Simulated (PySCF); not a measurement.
Gas-phase reaction: 2 BF(OH)2 + 2 BF2 = 4 H + 4 BOF + F2

Method: PySCF energies (xtb for GFN2) plus ideal-gas RRHO corrections (1 bar). † marks an energy on the PBE0/def2-TZVP geometry and frequencies; other levels use their own. MP2 freezes the core. 6-31G* has spherical d functions here. Open shells (unrestricted): BF2 (multiplicity 2), H (multiplicity 2); the rest are closed-shell singlets. GFN2 has no spin-polarisation term. B3LYP is the form with VWN-RPA correlation. BF(OH)2: computed as isolated molecules; such fragments, hydroxides, amides, oligomers or adducts are transient or little studied in the gas. MP2 isn't extrapolated to the basis-set limit; its ΔH°(298 K) is 1528.7 kJ in def2-SVP and 1605.9 kJ in def2-TZVPP. The harmonic model lacks anharmonicity and excited electronic states, which grow with temperature; levels with a mode under 35 cm⁻¹ are left out. Internal rotation in BF(OH)2 is treated as a harmonic vibration of one conformer, which makes the entropy rough.

```tsv
level	ΔE electronic, kJ	ΔH°(298 K), kJ	ΔS°(298 K), J/K	ΔG°(1000 K), kJ
B3LYP/6-31G*	1656	1558	517	1015
B3LYP/def2-TZVP†	1708	1609	514	1070
GFN2-xTB	1358	1270	518	728
HF/6-31G*	1648	1542	516	1000
MP2/def2-SVP†	1628	1529	514	990
PBE0/def2-QZVP†	1761	1662	514	1123
r2SCAN/def2-TZVP†	1764	1664	514	1126
```
ΔH° is lowest at GFN2-xTB and highest at r2SCAN/def2-TZVP†. No reference value is set beside these.
